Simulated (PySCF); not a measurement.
Gas-phase reaction: HCl = Cl + H

Energies from PySCF, thermal terms from the rigid-rotor harmonic-oscillator model, ideal gas at 1 bar. The comparison is the NASA 1993 polynomial table, which mixes measured and estimated data. † marks an energy on the PBE0/def2-TZVP geometry and frequencies; other levels use their own. Open shells (unrestricted): Cl (multiplicity 2), H (multiplicity 2); the rest are closed-shell singlets. Spin-orbit splitting is ignored; it lowers the true energy and changes the entropy of Cl.

r2SCAN/def2-TZVP† gives ΔH°(298 K) = 426.8 kJ.

Task: What does PBE/def2-SVP give, and where does the table lie?

Result: PBE/def2-SVP: 421.0 kJ. Table: 431.6 kJ.
